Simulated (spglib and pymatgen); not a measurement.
ZrIn2 in I4₁/amd

Space group I4₁/amd, origin choice 1 (No. 141); a = 4.411 Å, b = 4.411 Å, c = 27.367 Å, α = 90.00°, β = 90.00°, γ = 90.00°

```
atom  site  symmetry       x       y       z
----  ----  --------  ------  ------  ------
Zr      8e      2mm.  0.0000  0.0000  0.4229
In      8e      2mm.  0.0000  0.0000  0.2495
In      8e      2mm.  0.0000  0.0000  0.0880
```

What layers does a cut along (101) meet, and what is the surface unit cell?

Surface mesh 4.411 Å × 14.035 Å, angle 99.0°, area 61.14 Å². The stacking repeats (up to a lateral shift) every 4.355 Å. Layers (atoms within 0.1 Å grouped), per mesh:

```csv
layer,height (Å),atoms,gap to next (Å)
1,0.00,Zr,0.34
2,0.34,In,0.33
3,0.67,Zr,0.37
4,1.04,In,0.39
5,1.43,In,0.38
6,1.81,In,0.32
7,2.13,In,0.38
8,2.51,In,0.39
9,2.90,In,0.37
10,3.27,Zr,0.33
11,3.60,In,0.34
12,3.94,Zr,0.42
```

The structure is the DFT-relaxed one (GGA, GGA+U or r2SCAN) of Materials Project entry mp-20800. By spglib and pymatgen, symprec 0.01 Å.
